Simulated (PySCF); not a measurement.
Au(CNMe) (C₂H₃AuN), SMILES [N+](#[C-]->[Au+])C, charge +1, multiplicity 1. Geometry: r2SCAN-D4/def2-SVP. The spin state was assumed, not searched. The isomer is the one that the SMILES or the coordinates give; other isomers of the formula were not compared. The def2 effective core potentials stand for the cores of Au; spin–orbit coupling is left out.

The numbers are results of r2SCAN-D4/def2-SVP run with PySCF 2.14.0, not measurements.

Harmonic wavenumbers (cm⁻¹): 155, 155, 364, 383, 383, 1009, 1113, 1113, 1409, 1436, 1436, 2387, 3056, 3179, 3179. Rotational constants (GHz): 154.4, 1.224, 1.224; symmetry number 3.

Question: Work out the zero-point energy and the ideal-gas rigid-rotor harmonic-oscillator thermochemistry at 298.15 K and 1 atm.

Answer: ZPE = ½ Σ hcν = ½ × 20755 cm⁻¹ = 124.14 kJ/mol. H − E(el) = 140.29 kJ/mol. Entropy in J/(mol K): translation 177.00, rotation 94.40, vibration 36.18, total 307.57. G − E(el) = 48.59 kJ/mol. Cp = 73.23 J/(mol K).
